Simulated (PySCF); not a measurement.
Gas-phase reaction: SnHCl3 = SnHCl + 2 Cl

Energies from PySCF (xtb for GFN2), thermal terms from the rigid-rotor harmonic-oscillator model, ideal gas at 1 bar. † marks an energy on the PBE0/def2-TZVP geometry and frequencies; other levels use their own. Open shells (unrestricted): Cl (multiplicity 2, electronic degeneracy 6); the rest are closed-shell singlets. GFN2 has no spin-polarisation term. Spin-orbit splitting is ignored; it lowers the true energy and changes the entropy of Cl. B3LYP is the form with VWN-RPA correlation. Sn: scalar-relativistic def2 core potential, no spin-orbit coupling. SnHCl3, SnHCl: computed as isolated molecules; such fragments, hydroxides, amides, oligomers or adducts are transient or little studied in the gas. The harmonic model lacks anharmonicity and excited electronic states, which grow with temperature; levels with a mode under 35 cm⁻¹ are left out. Soft modes under 120 cm⁻¹ make the harmonic entropy rough for SnHCl3.

ΔH° and ΔS° at 298 K: B3LYP/def2-TZVP† 554 kJ, 265 J/K; BLYP/def2-TZVP† 537 kJ, 265 J/K; GFN2-xTB 443 kJ, 256 J/K.

Problem. With the heat capacities included, give log10 K (1 bar) at 500, 600, 1200, 1400, 1800 K from B3LYP/def2-TZVP†, BLYP/def2-TZVP†, GFN2-xTB.

Solution. 
```json
[
 {"T (K)": "500", "B3LYP/def2-TZVP†": "-44.1", "BLYP/def2-TZVP†": "-42.3", "GFN2-xTB": "-33.0"},
 {"T (K)": "600", "B3LYP/def2-TZVP†": "-34.4", "BLYP/def2-TZVP†": "-33.0", "GFN2-xTB": "-25.3"},
 {"T (K)": "1200", "B3LYP/def2-TZVP†": "-10.4", "BLYP/def2-TZVP†": "-9.7", "GFN2-xTB": "-6.1"},
 {"T (K)": "1400", "B3LYP/def2-TZVP†": "-7.0", "BLYP/def2-TZVP†": "-6.4", "GFN2-xTB": "-3.4"},
 {"T (K)": "1800", "B3LYP/def2-TZVP†": "-2.5", "BLYP/def2-TZVP†": "-2.0", "GFN2-xTB": "0.2"}
]
```
